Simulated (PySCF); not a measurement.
Gas-phase reaction: 4 TiCl4 + 2 H2O + O2 ⇌ 4 TiCl3OH + 2 Cl2

Energies from PySCF (xtb for GFN2), thermal terms from the rigid-rotor harmonic-oscillator model, ideal gas at 1 bar. † marks an energy on the PBE0/def2-TZVP geometry and frequencies; other levels use their own. CCSD(T) freezes the core. 6-31G* has spherical d functions here. Open shells (unrestricted): O2 (multiplicity 3); the rest are closed-shell singlets. GFN2 has no spin-polarisation term. B3LYP is the form with VWN-RPA correlation. TiCl3OH: computed as isolated molecules; such fragments, hydroxides, amides, oligomers or adducts are transient or little studied in the gas. CCSD(T) isn't extrapolated to the basis-set limit. The harmonic model lacks anharmonicity and excited electronic states, which grow with temperature; levels with a mode under 35 cm⁻¹ are left out. Soft modes under 120 cm⁻¹ make the harmonic entropy rough for TiCl4, TiCl3OH. Warning, large T1 diagnostic: TiCl4, TiCl3OH (CCSD(T)/def2-SVP†). Warning, point group unlike the PBE0 one: TiCl3OH (GFN2-xTB).

| level | ΔE electronic, kJ | ΔH°(298 K), kJ | ΔS°(298 K), J/K | ΔG°(1800 K), kJ |
|---|---|---|---|---|
| B3LYP/6-31G* | -87 | -91 | -16 | -107 |
| BLYP/def2-TZVP† | -52 | -56 | -7 | -89 |
| CCSD(T)/def2-SVP† | -25 | -29 | -7 | -62 |
| GFN2-xTB | -460 | -462 | -102 | -317 |
| PBE/def2-SVP | -40 | -44 | -26 | -41 |
| PBE0/def2-QZVP† | -44 | -48 | -7 | -82 |
| PBE0/def2-TZVP | -48 | -52 | -7 | -85 |
| LDA/def2-TZVP† | -114 | -118 | -7 | -151 |
| ωB97M-V/def2-TZVP† | -86 | -90 | -7 | -123 |
| ωB97X-V/def2-TZVP† | -77 | -81 | -7 | -114 |
ΔH° is lowest at GFN2-xTB and highest at CCSD(T)/def2-SVP†. No reference value is set beside these.
